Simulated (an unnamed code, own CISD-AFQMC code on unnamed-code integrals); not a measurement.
H2Si, SMILES `[SiH2]` (lower singlet) (charge 0, multiplicity 1). This singlet lies 0.89 eV below the relaxed triplet at the level composite: frozen-core CCSD(T) with HF/cc-pV5Z and the correlation energy extrapolated as X^-3 from cc-pVQZ and cc-pV5Z, plus full CI minus CCSD(T) in cc-pVDZ // PBE0-D3(BJ)/def2-TZVP (unnamed code).

Cartesian coordinates (Å):
SMILES: [SiH2]
```xyz
3

Si    -0.0030     0.7116     0.0000
H     -1.0885    -0.3604     0.0000
H      1.0915    -0.3511     0.0000
```
Charge 0, spin multiplicity 1.

Frozen-core energies in cc-pVTZ from the unnamed code at a geometry from PBE0-D3(BJ)/def2-TZVP; the HF reference has <S^2> = 0.00 (restricted, and unstable towards unrestricted orbitals) and the T1 diagnostic is 0.014.

| level | energy (Ha) |
|---|---|
| HF | -290.03016 |
| MP2 | -290.13953 |
| CCSD | -290.16698 |

Problem. Estimate the energies of CCSD(T), CCSDT, phaseless AFQMC, CISD trial (own CISD-AFQMC code on the unnamed code integrals; ±0.15 mHa) and CCSDT(Q), and give each level's difference from CCSDT(Q).

Solution. 
| level | energy (Ha) | difference from CCSDT(Q) (mHa) |
|---|---|---|
| MP2 | -290.13953 | 32.08 |
| CCSD | -290.16698 | 4.63 |
| CCSD(T) | -290.17069 | 0.92 |
| CCSDT | -290.17146 | 0.15 |
| phaseless AFQMC, CISD trial (own CISD-AFQMC code on the unnamed code integrals; ±0.15 mHa) | -290.17144 | 0.17 |
| CCSDT(Q) | -290.17161 | 0.00 |
